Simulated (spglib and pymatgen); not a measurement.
Total pair distribution g(r) of the ideal crystal, all pairs weighted alike, broadened by a Gaussian of σ = 0.08 Å:

```
r (Å) | g(r)
      2.1 |  0.00
      2.2 |  0.01
      2.3 | ## 0.24
      2.4 | ############### 1.43
      2.5 | ######################## 2.31
      2.6 | ############ 1.16
      2.7 | ### 0.27
      2.8 | ######## 0.82
      2.9 | #################### 1.92
      3.0 | ###################### 2.13
      3.1 | ############################## 2.91
      3.2 | ##################### 2.02
      3.3 | ########## 0.93
      3.4 | ###### 0.55
      3.5 | ###### 0.63
      3.6 | ##### 0.46
      3.7 | ######## 0.76
      3.8 | ############ 1.18
      3.9 | ################## 1.76
      4.0 | ########### 1.05
      4.1 | ### 0.34
      4.2 | ######## 0.76
      4.3 | ############# 1.25
      4.4 | ########### 1.09
      4.5 | ######### 0.91
      4.6 | ######### 0.91
      4.7 | ####### 0.72
      4.8 | #### 0.42
      4.9 | ########### 1.08
      5.0 | ############# 1.26
      5.1 | ######## 0.82
      5.2 | ########### 1.08
      5.3 | ########### 1.05
      5.4 | ####### 0.68
      5.5 | ##### 0.46
      5.6 | ####### 0.64
      5.7 | ############ 1.16
      5.8 | ############### 1.42
      5.9 | ########## 1.00
      6.0 | ######### 0.89
```

Task: Pick the candidate that matches the pair distribution.
A) Yb2Ge6Pt, Amm2 (No. 38), a = 4.2852 Å, b = 3.9077 Å, c = 22.4723 Å, α = β = γ = 90.00°
B) YbBPt2, P6₂22 (No. 180), a = b = 5.4707 Å, c = 7.5523 Å, α = β = 90.00°, γ = 120.00°
C) YbSnPt, P-62m (No. 189), a = b = 7.4994 Å, c = 4.0681 Å, α = β = 90.00°, γ = 120.00°
D) YbInPt, P-62m (No. 189), a = b = 7.5895 Å, c = 4.0183 Å, α = β = 90.00°, γ = 120.00°

Result: A, Yb2Ge6Pt, Amm2 (No. 38), a = 4.2852 Å, b = 3.9077 Å, c = 22.4723 Å, α = β = γ = 90.00°

Other candidates: YbBPt2, DFT-relaxed, Materials Project mp-1095422; YbInPt, DFT-relaxed, Materials Project mp-1078378; YbSnPt, DFT-relaxed, Materials Project mp-22779.

Coordinates from mp-1092256 of the Materials Project (computed, not measured). (spglib and pymatgen; tolerance 0.01 Å.)
